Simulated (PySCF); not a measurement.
C4H8O2, SMILES C(OCC)(C)=O.

Geometry: r2SCAN-D4/def2-SVP. The values are those of a single conformer.

The numbers are results of TDDFT-CAM-B3LYP/def2-SVPD (PySCF), not measurements.

Vertical excitations. Gas-phase values at a fixed geometry.

Computed excitation energies, oscillator strengths and character:
```json
[
 {"state": "S1", "energy (eV)": "5.90", "λ (nm)": "210", "f": "0.001", "main pairs": "HOMO→LUMO+1 66 %, HOMO→LUMO 24 %"},
 {"state": "S2", "energy (eV)": "7.84", "λ (nm)": "158", "f": "0.018", "main pairs": "HOMO→LUMO 59 %, HOMO→LUMO+1 24 %"},
 {"state": "S3", "energy (eV)": "8.08", "λ (nm)": "153", "f": "0.140", "main pairs": "HOMO−1→LUMO+1 50 %, HOMO−1→LUMO 37 %"},
 {"state": "S4", "energy (eV)": "8.51", "λ (nm)": "146", "f": "0.008", "main pairs": "HOMO−1→LUMO 52 %, HOMO−1→LUMO+1 38 %"},
 {"state": "S5", "energy (eV)": "8.61", "λ (nm)": "144", "f": "0.000", "main pairs": "HOMO−2→LUMO+1 45 %, HOMO−2→LUMO 21 %, HOMO−3→LUMO+1 11 %"},
 {"state": "S6", "energy (eV)": "8.88", "λ (nm)": "140", "f": "0.001", "main pairs": "HOMO→LUMO+2 78 %"},
 {"state": "S7", "energy (eV)": "9.05", "λ (nm)": "137", "f": "0.002", "main pairs": "HOMO→LUMO+3 79 %"},
 {"state": "S8", "energy (eV)": "9.24", "λ (nm)": "134", "f": "0.007", "main pairs": "HOMO→LUMO+4 52 %, HOMO−2→LUMO 21 %"},
 {"state": "S9", "energy (eV)": "9.37", "λ (nm)": "132", "f": "0.012", "main pairs": "HOMO−1→LUMO+2 58 %, HOMO−2→LUMO 16 %"},
 {"state": "S10", "energy (eV)": "9.44", "λ (nm)": "131", "f": "0.015", "main pairs": "HOMO−2→LUMO 25 %, HOMO→LUMO+4 23 %, HOMO−1→LUMO+2 23 %, HOMO−2→LUMO+2 5 %"},
 {"state": "T1", "energy (eV)": "5.39", "λ (nm)": "230", "f": "0", "main pairs": "HOMO→LUMO+1 65 %, HOMO→LUMO 24 %"},
 {"state": "T2", "energy (eV)": "6.12", "λ (nm)": "203", "f": "0", "main pairs": "HOMO−1→LUMO+1 54 %, HOMO−1→LUMO 19 %"},
 {"state": "T3", "energy (eV)": "7.71", "λ (nm)": "161", "f": "0", "main pairs": "HOMO→LUMO 58 %, HOMO→LUMO+1 26 %"},
 {"state": "T4", "energy (eV)": "8.15", "λ (nm)": "152", "f": "0", "main pairs": "HOMO−2→LUMO+1 36 %, HOMO−2→LUMO 15 %, HOMO−4→LUMO+1 12 %, HOMO−5→LUMO+1 10 %"}
]
```
Triplets are in the Tamm–Dancoff approximation, which puts them higher than full response would, so one can lie above its singlet here.
